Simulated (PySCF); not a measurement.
Gas-phase reaction: 4 SiOF₂ ⇌ SiF₄ + 4 FO + 3 Si

Energies from PySCF, thermal terms from the rigid-rotor harmonic-oscillator model, ideal gas at 1 bar. † marks an energy on the PBE0/def2-TZVP geometry and frequencies; other levels use their own. 6-31G* has spherical d functions here. Open shells (unrestricted): FO (multiplicity 2), Si (multiplicity 3); the rest are closed-shell singlets. Spin-orbit splitting is ignored; it lowers the true energy and changes the entropy of FO, Si. SiOF₂: computed as isolated molecules; such fragments, hydroxides, amides, oligomers or adducts are transient or little studied in the gas.

PBE/def2-TZVP† gives ΔH°(298 K) = 3589 kJ.

Q: What do M06-2X/def2-TZVP†, HF/6-31G*, LDA/def2-TZVP† give?

A: M06-2X/def2-TZVP†: 3798 kJ; HF/6-31G*: 2956 kJ; LDA/def2-TZVP†: 3925 kJ. For scale, ΔH°(298 K) is 3589 kJ at this level, 3726 kJ at ωB97M-V/def2-TZVP†, and runs from 2956 to 4669 kJ over the 20 levels computed.
